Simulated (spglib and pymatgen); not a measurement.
A powder of La(CoB)₂ is tetragonal.

Simulated powder pattern, Cu Kα, λ = 1.54184 Å (kinematic, ideal powder, no thermal factors, no anomalous dispersion; the 18 strongest lines at most, above 1 %, up to 2θ = 90°):

```tsv
2θ (°)	I/Imax (%)
26.34	74
35.02	36
36.33	46
39.67	100
50.95	28
51.35	12
58.26	17
63.33	24
64.18	16
65.95	25
69.34	5.0
74.00	3.7
74.93	8.4
75.26	7.8
81.02	3.3
85.48	10
86.24	3.8
88.30	19
```

Question: What lattice and cell parameters give these lines?

Answer: Centring I, a = 3.584 Å, b = 3.584 Å, c = 10.248 Å, α = 90.00°, β = 90.00°, γ = 90.00°. Lines: 26.34° (101), 35.02° (004), 36.33° (103), 39.67° (112), 50.95° (200), 51.35° (105), 58.26° (211), 63.33° (204), 64.18° (213), 65.95° (116), 69.34° (107), 74.00° (008), 74.93° (220), 75.26° (215), 81.02° (301), 85.48° (224), 86.24° (303), 88.30° (312). The structure behind the pattern has space group I4/mmm (No. 139); the lines alone need not fix it.

Structure: Materials Project mp-2967, relaxed with DFT. Analysis: spglib and pymatgen, 0.01 Å.
